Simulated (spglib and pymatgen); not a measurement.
# ErAl structure problem

This cell was written in a non-standard basis with a shifted origin.

```
CELL_PARAMETERS angstrom
     -5.77060   -11.28408     5.55010
      5.77060     0.00000     5.55010
      0.00000     0.00000     5.55010
ATOMIC_POSITIONS crystal
  Al 0.83712 0.84716 0.93249
  Al 0.68483 0.42449 0.75745
  Al 0.33712 0.48462 0.29503
  Al 0.98941 0.72907 0.64829
  Al 0.83712 0.84716 0.43249
  Al 0.33712 0.48462 0.79503
  Al 0.18483 0.60271 0.07923
  Al 0.48941 0.90729 0.97007
  Er 0.07091 0.31152 0.98434
  Er 0.60333 0.84394 0.41950
  Er 0.10333 0.02026 0.74318
  Er 0.41913 0.09756 0.35008
  Er 0.25511 0.93354 0.17812
  Er 0.57091 0.48784 0.30802
  Er 0.75511 0.23422 0.37744
  Er 0.91913 0.39824 0.54940
```

Question: Determine the space group and list the independent atoms.

Answer: Orthorhombic, point group mmm, Pearson symbol oP16; the primitive cell holds 16 atoms. Sites, in one of the equivalent choices of origin:

Space group Pbcm (No. 57); a = 5.771 Å, b = 11.284 Å, c = 5.550 Å, α = β = γ = 90.00°

```json
[
 {"atom": "Er", "site": "4d", "symmetry": "..m", "x": "0.1618", "y": "0.5162", "z": "0.2500"},
 {"atom": "Er", "site": "4d", "symmetry": "..m", "x": "0.5997", "y": "0.3320", "z": "0.2500"},
 {"atom": "Al", "site": "4c", "symmetry": "2..", "x": "0.0687", "y": "0.2500", "z": "0.0000"},
 {"atom": "Al", "site": "4d", "symmetry": "..m", "x": "0.3391", "y": "0.0977", "z": "0.2500"}
]
```

Coordinates from mp-1188739 of the Materials Project (computed, not measured). Analysis: spglib and pymatgen, 0.01 Å.
